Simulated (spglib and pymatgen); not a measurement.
Space group Pm-3m (No. 221); a = b = c = 3.6393 Å, α = β = γ = 90.00°

```
atom  site  symmetry       x       y       z
----  ----  --------  ------  ------  ------
Al      1a      m-3m  0.0000  0.0000  0.0000
Fe      3c    4/mm.m  0.0000  0.5000  0.5000
```

List the spots of the zero-order Laue zone for the beam along [112].

one of each Friedel pair, out to 0.95 1/Å (kinematic intensities, thin crystal, no double diffraction; above 0.5 % of the strongest):

```tsv
hkl	g (1/Å)	d (Å)	I (%)
1 -1 0	0.389	2.573	1.3
1 1 -1	0.476	2.101	100
2 0 -1	0.614	1.628	1.0
0 2 -1	0.614	1.628	1.0
2 -2 0	0.777	1.287	36
3 -1 -1	0.911	1.097	25
1 -3 1	0.911	1.097	25
2 2 -2	0.952	1.051	22
```

Coordinates from mp-1183162 of the Materials Project (computed, not measured). Analysis: spglib and pymatgen, 0.01 Å.
